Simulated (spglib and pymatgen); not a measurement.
# Pr$_{6}$Fe$_{13}$Sb: one structure

Space group I4/mcm (No. 140); a = b = 8.1158 Å, c = 23.6019 Å, α = β = γ = 90.00°

| atom | site | symmetry | x | y | z |
|---|---|---|---|---|---|
| Pr | 8f | 4.. | 0.0000 | 0.0000 | 0.1044 |
| Pr | 16l | ..m | 0.3378 | 0.1622 | 0.1859 |
| Fe | 4d | m.mm | 0.0000 | 0.5000 | 0.0000 |
| Fe | 16k | m.. | 0.0671 | 0.2104 | 0.0000 |
| Fe | 16l | ..m | 0.3220 | 0.1780 | 0.0583 |
| Fe | 16l | ..m | 0.1134 | 0.3866 | 0.0933 |
| Sb | 4a | 422 | 0.0000 | 0.0000 | 0.2500 |

List the spots of the zero-order Laue zone for the beam along [011].

one of each Friedel pair, out to 0.52 1/Å (kinematic intensities, thin crystal, no double diffraction; above 0.5 % of the strongest):

```csv
hkl,g (1/Å),d (Å),I (%)
200,0.246,4.058,2.1
0 2 -2,0.261,3.837,2.2
2 1 -1,0.279,3.587,11
2 -1 1,0.279,3.587,11
2 2 -2,0.359,2.788,9.4
2 -2 2,0.359,2.788,9.4
2 3 -3,0.462,2.164,5.2
2 -3 3,0.462,2.164,5.2
400,0.493,2.029,5.5
4 1 -1,0.510,1.962,100
4 -1 1,0.510,1.962,100
0 4 -4,0.521,1.919,12
```

Coordinates from mp-1197545 of the Materials Project (computed, not measured). Worked out with spglib and pymatgen to 0.01 Å.
